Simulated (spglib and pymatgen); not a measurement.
Total pair distribution g(r) of the ideal crystal, all pairs weighted alike, broadened by a Gaussian of σ = 0.08 Å:

```
r (Å) | g(r)
      2.2 |  0.00
      2.3 |  0.04
      2.4 | ### 0.65
      2.5 | ########### 2.70
      2.6 | ########### 2.69
      2.7 | ### 0.62
      2.8 |  0.03
      2.9 |  0.00
      3.0 |  0.00
      3.1 |  0.00
      3.2 |  0.00
      3.3 |  0.04
      3.4 | ### 0.85
      3.5 | ################## 4.54
      3.6 | ############################## 7.39
      3.7 | ############### 3.65
      3.8 | ## 0.47
      3.9 |  0.01
      4.0 |  0.00
      4.1 |  0.00
      4.2 | # 0.16
      4.3 | #### 1.03
      4.4 | ###### 1.42
      4.5 | ## 0.41
      4.6 |  0.03
      4.7 |  0.02
      4.8 | # 0.13
      4.9 | ## 0.43
      5.0 | ##### 1.31
      5.1 | ########### 2.64
      5.2 | ######## 1.87
      5.3 | # 0.31
      5.4 |  0.01
      5.5 |  0.03
      5.6 | ## 0.44
      5.7 | ####### 1.60
      5.8 | ##### 1.26
      5.9 | # 0.25
      6.0 | # 0.34
```

Question: Which structure gives this pair distribution?
A) Cs2MnCl4, I4/mmm (No. 139), a = b = 5.1402 Å, c = 16.9905 Å, α = β = γ = 90.00°
B) Cs2MnF4, I4/mmm (No. 139), a = b = 4.3328 Å, c = 14.6372 Å, α = β = γ = 90.00°
C) CsMnCl3, R-3m, hexagonal axes (No. 166), a = b = 7.3072 Å, c = 27.3984 Å, α = β = 90.00°, γ = 120.00°
D) Cs2MnF5, P4/mmm (No. 123), a = b = 6.3438 Å, c = 4.2688 Å, α = β = γ = 90.00°

Answer: A, Cs2MnCl4, I4/mmm (No. 139), a = b = 5.1402 Å, c = 16.9905 Å, α = β = γ = 90.00°

Other candidates: CsMnCl3, DFT-relaxed, Materials Project mp-23336; Cs2MnF5, DFT-relaxed, Materials Project mp-555223; Cs2MnF4, DFT-relaxed, Materials Project mp-1206528.

The structure is the DFT-relaxed one (GGA, GGA+U or r2SCAN) of Materials Project entry mp-1025252. By spglib and pymatgen, symprec 0.01 Å.
